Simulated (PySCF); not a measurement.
C3H7O (SMILES [CH2]CCO), doublet, at a GFN2-xTB geometry; DF-M062X/aug-cc-pVDZ (PySCF).

Input for PySCF:
```python
from pyscf import gto, scf, dft
import numpy

mol = gto.M(
    atom='''
C     1.91385627   -0.12087547   -0.14067622
C     0.60381123    0.52436598   -0.00077401
C    -0.56157971   -0.50769357   -0.00198513
O    -1.80806189    0.09440323    0.22006983
H     2.37610994   -0.59093524    0.70509010
H     2.34317710   -0.28478900   -1.10961007
H     0.53703291    1.06628308    0.94684874
H     0.42814253    1.22470035   -0.82289626
H    -0.55334707   -1.05923986   -0.95218419
H    -0.42328940   -1.21683942    0.81617148
H    -1.97985779    0.73081272   -0.48336624
''',
    basis='aug-cc-pvdz',
    spin=1,
    verbose=4,
)
print('smallest overlap eigenvalue', numpy.linalg.eigvalsh(mol.intor('int1e_ovlp'))[0])

mf = dft.UKS(mol)
mf.xc = 'm062x'
mf = mf.density_fit(auxbasis='def2-universal-jkfit')
mf.kernel()
```

It wrote (shortened):

```
PySCF version 2.14.0

[INPUT] verbose = 4
[INPUT] num. atoms = 11
[INPUT] num. electrons = 33
[INPUT] charge = 0
[INPUT] spin (= nelec alpha-beta = 2S) = 1
[INPUT] symmetry False subgroup None
[INPUT] Mole.unit = angstrom
[INPUT] Symbol           X                Y                Z      unit          X                Y                Z       unit  Magmom
[INPUT]  1 C      1.913856270000  -0.120875470000  -0.140676220000 AA    3.616664192082  -0.228421533478  -0.265839528039 Bohr   0.0
[INPUT]  2 C      0.603811230000   0.524365980000  -0.000774010000 AA    1.141037855637   0.990908091239  -0.001462666918 Bohr   0.0
[INPUT]  3 C     -0.561579710000  -0.507693570000  -0.001985130000 AA   -1.061231849013  -0.959401802503  -0.003751352022 Bohr   0.0
[INPUT]  4 O     -1.808061890000   0.094403230000   0.220069830000 AA   -3.416741788363   0.178396249974   0.415871706980 Bohr   0.0
[INPUT]  5 H      2.376109940000  -0.590935240000   0.705090100000 AA    4.490197028457  -1.116705760954   1.332427182142 Bohr   0.0
[INPUT]  6 H      2.343177100000  -0.284789000000  -1.109610070000 AA    4.427962980353  -0.538173213289  -2.096859137359 Bohr   0.0
[INPUT]  7 H      0.537032910000   1.066283080000   0.946848740000 AA    1.014845119778   2.014982992458   1.789284799990 Bohr   0.0
[INPUT]  8 H      0.428142530000   1.224700350000  -0.822896260000 AA    0.809072123978   2.314348246159  -1.555048560329 Bohr   0.0
[INPUT]  9 H     -0.553347070000  -1.059239860000  -0.952184190000 AA   -1.045674414131  -2.001673235623  -1.799367339241 Bohr   0.0
[INPUT] 10 H     -0.423289400000  -1.216839420000   0.816171480000 AA   -0.799901037431  -2.299493241375   1.542340567881 Bohr   0.0
[INPUT] 11 H     -1.979857790000   0.730812720000  -0.483366240000 AA   -3.741388988687   1.381035889148  -0.913429811461 Bohr   0.0

nuclear repulsion = 123.120021779317
number of shells = 67
number of NR pGTOs = 217
number of NR cGTOs = 155
basis = aug-cc-pvdz
ecp = {}
smallest overlap eigenvalue 6.247246728963153e-05

******** <class 'pyscf.df.df_jk.DFUKS'> ********
method = DFUKS
initial guess = minao
damping factor = 0
level_shift factor = 0
DIIS = <class 'pyscf.scf.diis.CDIIS'>
diis_start_cycle = 1
diis_space = 8
diis_damp = 0
SCF conv_tol = 1e-09
SCF conv_tol_grad = None
SCF max_cycles = 50
direct_scf = False
number electrons alpha = 17  beta = 16
XC library pyscf.dft.libxc version 7.1.2
    S. Lehtola, C. Steigemann, M. J. T. Oliveira, and M. A. L. Marques,  SoftwareX 7, 1–5 (2018)
XC functionals = m062x
    Y. Zhao and D. G. Truhlar,  Theor. Chem. Acc. 120, 215 (2008)
    Y. Zhao and D. G. Truhlar,  Theor. Chem. Acc. 120, 215 (2008)
radial grids:
    Treutler-Ahlrichs [JCP 102, 346 (1995); DOI:10.1063/1.469408] (M4) radial grids

becke partition: Becke, JCP 88, 2547 (1988); DOI:10.1063/1.454033
pruning grids: <function nwchem_prune>
grids dens level: 3
symmetrized grids: False
atomic radii adjust function: <function treutler_atomic_radii_adjust>
small_rho_cutoff = 0
Set gradient conv threshold to 3.16228e-05
tot grids = 125096
******** <class 'pyscf.df.df.DF'> ********
auxbasis = def2-universal-jkfit
init E= -193.999999486207

cycle= 1 E= -193.555552953494  delta_E= 0.444  |g|= 0.365  |ddm|= 3.61
cycle= 2 E= -193.549337775746  delta_E= 0.00622  |g|= 0.42  |ddm|= 0.776
cycle= 3 E= -193.613424934731  delta_E= -0.0641  |g|= 0.036  |ddm|= 0.319
cycle= 4 E= -193.614196114733  delta_E= -0.000771  |g|= 0.0158  |ddm|= 0.0693
cycle= 5 E= -193.614385409722  delta_E= -0.000189  |g|= 0.00552  |ddm|= 0.0374
cycle= 6 E= -193.614418329619  delta_E= -3.29e-05  |g|= 0.00165  |ddm|= 0.0148
cycle= 7 E= -193.614422493854  delta_E= -4.16e-06  |g|= 0.000574  |ddm|= 0.00693
cycle= 8 E= -193.614422758455  delta_E= -2.65e-07  |g|= 0.000179  |ddm|= 0.00162
cycle= 9 E= -193.614422785042  delta_E= -2.66e-08  |g|= 5.29e-05  |ddm|= 0.000555
cycle= 10 E= -193.61442278766  delta_E= -2.62e-09  |g|= 1.91e-05  |ddm|= 0.000151
cycle= 11 E= -193.614422788047  delta_E= -3.88e-10  |g|= 7.81e-06  |ddm|= 6.44e-05
Extra cycle  E= -193.614422788076  delta_E= -2.92e-11  |g|= 6.47e-06  |ddm|= 2.49e-05
converged SCF energy = -193.614422788076  <S^2> = 0.75509021  2S+1 = 2.0050837
```
